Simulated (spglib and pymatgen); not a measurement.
**BaH2C2O5 structure problem**

```
BaH2C2O5
1.0
    5.16336    -4.00645     0.00000
    5.16336     4.00645     0.00000
   -3.73353     0.00000     5.95965
Ba H C O
2 4 4 10
Cartesian
  5.54298   0.00000   4.06347
  1.05021   0.00000   1.89618
  2.58336  -0.83030   4.89144
  4.00984   0.83030   1.06821
  4.00984  -0.83030   1.06821
  2.58336   0.83030   4.89144
 -1.39968   0.78478   4.53261
  7.99287  -0.78478   1.42704
  7.99287   0.78478   1.42704
 -1.39968  -0.78478   4.53261
  2.82568  -2.66324   5.18179
  3.76752   2.66324   0.77785
  3.76752  -2.66324   0.77785
  2.82568   2.66324   5.18179
 -0.47882   1.35642   3.87931
  7.07202  -1.35642   2.08033
  7.07202   1.35642   2.08033
 -0.47882  -1.35642   3.87931
  2.67470   0.00000   4.35644
  3.91850   0.00000   1.60320
```

Question: Give the reciprocal lattice vectors (with 2π) and the volume of the Brillouin zone.

Answer: rows in 1/Å:
```
 0.6084  -0.7841   0.3812
 0.6084   0.7841   0.3812
 0.0000   0.0000   1.0543
```

Zone volume 1.006 Å⁻³.

Question: Reduce the Γ-centred 4×4×4 Monkhorst–Pack mesh by symmetry and time reversal: how many points are left?

Answer: 24 of 64.

Coordinates from mp-644226 of the Materials Project (computed, not measured). By spglib and pymatgen, symprec 0.01 Å.
